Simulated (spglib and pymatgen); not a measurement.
# RbBa₂I₅ in P2₁/c

Space group P2₁/c (No. 14); a = 10.5132 Å, b = 9.3610 Å, c = 14.9808 Å, α = γ = 90.00°, β = 90.05°

| atom | site | symmetry | x | y | z |
|---|---|---|---|---|---|
| Rb | 4e | 1 | 0.5064 | 0.4609 | 0.1717 |
| Ba | 4e | 1 | 0.0009 | 0.4738 | 0.1780 |
| Ba | 4e | 1 | 0.2517 | 0.4243 | 0.4924 |
| I | 4e | 1 | 0.5410 | 0.3303 | 0.4066 |
| I | 4e | 1 | 0.7791 | 0.1692 | 0.1843 |
| I | 4e | 1 | 0.2342 | 0.1952 | 0.2188 |
| I | 4e | 1 | 0.2257 | 0.0404 | 0.4979 |
| I | 4e | 1 | 0.0423 | 0.8359 | 0.0984 |

Problem. Expand the sites to the full conventional cell.

Solution. 32 atoms, in fractional coordinates:

```tsv
atom	x	y	z
Rb	0.4936	0.5391	0.8283
Rb	0.4936	0.9609	0.3283
Rb	0.5064	0.0391	0.6717
Rb	0.5064	0.4609	0.1717
Ba	0.0009	0.0262	0.6780
Ba	0.0009	0.4738	0.1780
Ba	0.9991	0.5262	0.8220
Ba	0.9991	0.9738	0.3220
Ba	0.2517	0.0757	0.9924
Ba	0.2517	0.4243	0.4924
Ba	0.7483	0.5757	0.5076
Ba	0.7483	0.9243	0.0076
I	0.4590	0.6697	0.5934
I	0.4590	0.8303	0.0934
I	0.5410	0.1697	0.9066
I	0.5410	0.3303	0.4066
I	0.2209	0.6692	0.3157
I	0.2209	0.8308	0.8157
I	0.7791	0.1692	0.1843
I	0.7791	0.3308	0.6843
I	0.2342	0.1952	0.2188
I	0.2342	0.3048	0.7188
I	0.7658	0.6952	0.2812
I	0.7658	0.8048	0.7812
I	0.2257	0.0404	0.4979
I	0.2257	0.4596	0.9979
I	0.7743	0.5404	0.0021
I	0.7743	0.9596	0.5021
I	0.0423	0.6641	0.5984
I	0.0423	0.8359	0.0984
I	0.9577	0.1641	0.9016
I	0.9577	0.3359	0.4016
```

Coordinates from mp-1209423 of the Materials Project (computed, not measured). Worked out with spglib and pymatgen to 0.01 Å.
